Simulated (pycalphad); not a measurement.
An equivalent pycalphad script:

```python
from pycalphad import Database, equilibrium, calculate, variables as v
import numpy as np
db = Database('COST507.tdb')
comps = ['AL', 'TI', 'VA']
phases = ['AL11TI5', 'AL2TI', 'AL3M_D022', 'ALM_D019', 'ALTI', 'BCC_A2', 'FCC_A1', 'HCP_A3', 'LIQUID']
eq = equilibrium(db, comps, phases, {v.X('TI'): 0.261, v.T: np.arange(1850, 499, -25), v.P: 101325, v.N: 1}, output=['HM', 'SM'])
```

CALPHAD calculation (pycalphad, COST 507 light-alloy database (1999)), 1 atm. The data set is of 1999 and partly superseded. Phase fractions are per mole of atoms. Kinetics are ignored, which matters at the lower temperatures.

Results at three of the temperatures:

```
T = 1700.00 K, P = 101325 Pa, N = 1 mol of atoms
G = -115422 J/mol, H = 33926 J/mol, S = 87.85 J/(mol K)  (SER reference)
chemical potentials (J/mol): Al -105867, Ti -142477
phase             fraction      x(Al)      x(Ti)
LIQUID              1.0000     0.7390     0.2610
```

```
T = 1650.00 K, P = 101325 Pa, N = 1 mol of atoms
G = -111055 J/mol, H = 32186 J/mol, S = 86.81 J/(mol K)  (SER reference)
chemical potentials (J/mol): Al -101404, Ti -138384
phase             fraction      x(Al)      x(Ti)
LIQUID              1.0000     0.7390     0.2610
```

```
T = 525.00 K, P = 101325 Pa, N = 1 mol of atoms
G = -48767 J/mol, H = -30791 J/mol, S = 34.24 J/(mol K)  (SER reference)
chemical potentials (J/mol): Al -36668, Ti -83023
phase             fraction      x(Al)      x(Ti)
AL3M_D022           0.8680     0.7500     0.2500
AL2TI               0.1320     0.6667     0.3333
```

Changes of the phase set, refined by bisection:

| T (°C) | phases above | phases below |
|---|---|---|
| 1372.5 | liquid | AL3M_D022 + liquid |
| 1353.5 | AL3M_D022 + liquid | AL3M_D022 |
| 1184.6 | AL3M_D022 | AL11TI5 + AL3M_D022 |
| 995.9 | AL11TI5 + AL3M_D022 | AL2TI + AL3M_D022 |

Database names, with the compositions (at.%) that they take in these runs: AL3M_D022: Al 74 Ti 25; AL11TI5: Al 68 Ti 32; AL2TI: Al 67 Ti 33.
